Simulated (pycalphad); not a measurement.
**Effect of Al content in Mg-Al-Cu**

Computed with pycalphad from the COST 507 light-alloy database (1999), at 1 atm. The data set is of 1999 and partly superseded. Amounts are mole fractions of atoms. Diffusion is slow at the low end, where real alloys seldom reach equilibrium.

Q: One of these alloys has its liquidus at 856 K, its solidus at 746 K, and holds hcp 0.82, TAU 0.10, QPHASE 0.08 at 375 K. Which?
A. Mg-24.12Al-6.906Cu (wt.%)
B. Mg-6.141Al-7.033Cu (wt.%)
C. Mg-18.2Al-6.948Cu (wt.%)
D. Mg-9.183Al-7.011Cu (wt.%)

A: D, Mg-9.183Al-7.011Cu (wt.%). The others: Mg-6.141Al-7.033Cu (wt.%), liquidus 871, solidus 773; Mg-18.2Al-6.948Cu (wt.%), liquidus 804, solidus 698; Mg-24.12Al-6.906Cu (wt.%), liquidus 761, solidus 698

Database names, with the compositions (at.%) that they take in these runs: QPHASE: Al 44 Mg 37 Cu 19; TAU: Al 47-50 Mg 40-43 Cu 9-13.
